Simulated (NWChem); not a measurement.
Isomers of C2H5NOSi, each optimised at B3LYP/6-31G* with NWChem, gas phase unless a solvent is named. Flexible species stand in one conformer each, which need not be the lowest. Pople sets run with spherical d functions. Relative energies count from the lowest isomer at each level and are electronic, without zero-point energy, on those geometries.

A: N1CO[SiH2]C=1
B: C[SiH2]OC#N
C: O[Si@@H]1C=NC1

```
quantity                                                     A     B     C
-----------------------------------------------------------  -  ----  ----
relative energy, r2SCAN/def2-SVP (kcal/mol)                  ?   0.0  13.3
relative energy, PBE0/def2-SVP (kcal/mol)                    ?   0.0  11.3
SMD solvation free energy in water, B3LYP/6-31G* (kcal/mol)  ?  -1.1  -6.2
```

Question: What belongs in the gaps?

Answer: 
- relative energy, r2SCAN/def2-SVP (kcal/mol), A: 3.3
- relative energy, PBE0/def2-SVP (kcal/mol), A: 2.1
- SMD solvation free energy in water, B3LYP/6-31G* (kcal/mol), A: -4.4
